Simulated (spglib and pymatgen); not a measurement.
Space group Cc (No. 9); a = 12.1038 Å, b = 13.5801 Å, c = 8.5339 Å, α = γ = 90.00°, β = 134.62°

```json
[
 {"atom": "Ce", "site": "4a", "symmetry": "1", "x": "0.2861", "y": "0.0421", "z": "0.4213"},
 {"atom": "Ce", "site": "4a", "symmetry": "1", "x": "0.1832", "y": "0.4580", "z": "0.1163"},
 {"atom": "Ce", "site": "4a", "symmetry": "1", "x": "0.1059", "y": "0.2239", "z": "0.8228"},
 {"atom": "Ce", "site": "4a", "symmetry": "1", "x": "0.3995", "y": "0.6916", "z": "0.2135"},
 {"atom": "P", "site": "4a", "symmetry": "1", "x": "0.4938", "y": "0.3743", "z": "0.4941"},
 {"atom": "P", "site": "4a", "symmetry": "1", "x": "0.4772", "y": "0.4705", "z": "0.2532"},
 {"atom": "P", "site": "4a", "symmetry": "1", "x": "0.3928", "y": "0.1279", "z": "0.2278"},
 {"atom": "P", "site": "4a", "symmetry": "1", "x": "0.3137", "y": "0.6162", "z": "0.4395"},
 {"atom": "P", "site": "4a", "symmetry": "1", "x": "0.3157", "y": "0.2541", "z": "0.3022"},
 {"atom": "P", "site": "4a", "symmetry": "1", "x": "0.2127", "y": "0.1307", "z": "0.6458"},
 {"atom": "P", "site": "4a", "symmetry": "1", "x": "0.0858", "y": "0.3748", "z": "0.3233"},
 {"atom": "P", "site": "4a", "symmetry": "1", "x": "0.4695", "y": "0.1276", "z": "0.9403"}
]
```

Question: How many optical modes are there at Γ, of which symmetry, and which show in IR and Raman spectra?

Answer: Point group m, 24 atoms in the primitive cell, 72 modes. Γ = 36A' + 36A''. Acoustic: 2A' + A''. IR active: 34A' + 35A''. Raman active: 34A' + 35A''. Silent: none. (Labels as in phonopy's character tables, standard setting.)

The structure is the DFT-relaxed one (GGA, GGA+U or r2SCAN) of Materials Project entry mp-1191893. (spglib and pymatgen; tolerance 0.01 Å.)
